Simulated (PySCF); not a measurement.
**A small calculation by hand: oscillator strength and radiative lifetime**

C4H8Si, SMILES C=C[SiH2]C=C.

The structure is a stationary point at ωB97X-D3(BJ)/def2-SVP. Other conformers were not sampled.

TDA-PBE0/def2-SVPD in PySCF puts the first singlet state with f over 0.02 at 6.19 eV (vertical), with the transition dipole (-0.711, -0.060, 0.000) in atomic units.

Question: Find the oscillator strength, the wavelength and the radiative lifetime that this transition would have in vacuum if emission retraced absorption.

Answer: 
|μ|² = 0.5091 au, so |μ| = 1.81 D. ΔE = 6.19/27.211 = 0.2275 hartree. f = (2/3) ΔE |μ|² = 0.077 (the program prints 0.077).
λ = 1239.84/6.19 = 200 nm; ν = 49926 cm⁻¹.
Einstein's coefficient A = 0.6670 ν² f s⁻¹ (ν in cm⁻¹) = 1.3e8 s⁻¹, so τ = 1/A = 7.8 ns. This state is S1. The figure is the radiative limit of this one transition; relaxation, internal conversion, crossing to triplets and a medium change what is measured.
